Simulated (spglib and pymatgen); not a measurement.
```
BaMgF4
1.0
    2.06931    -7.22332     0.00000
    2.06931     7.22332     0.00000
    0.00000     0.00000     5.82417
Ba Mg F
2 2 8
Cartesian
  2.06931  -2.11268   0.90490
  2.06931   2.11268   3.81699
  2.06931  -5.97470   1.10065
  2.06931   5.97470   4.01274
  2.06931   1.13204   1.13804
  2.06931  -1.13204   4.05013
  2.06931  -4.39626   2.26461
  2.06931   4.39626   5.17670
  2.06931   6.88859   5.79091
  2.06931  -6.88859   2.87883
  2.06931   4.79267   2.48465
  2.06931  -4.79267   5.39673
```

### Question
Compute the reciprocal basis b1, b2, b3 (a_i·b_j = 2π δ_ij).

### Answer
rows in 1/Å:
```
 1.5182  -0.4349   0.0000
 1.5182   0.4349   0.0000
 0.0000   0.0000   1.0788
```

Zone volume 1.425 Å⁻³.

### Question
How many irreducible k-points remain of a Γ-centred 11×11×8 mesh, with time reversal?

### Answer
180 of 968.

Coordinates from mp-14568 of the Materials Project (computed, not measured). (spglib and pymatgen; tolerance 0.01 Å.)
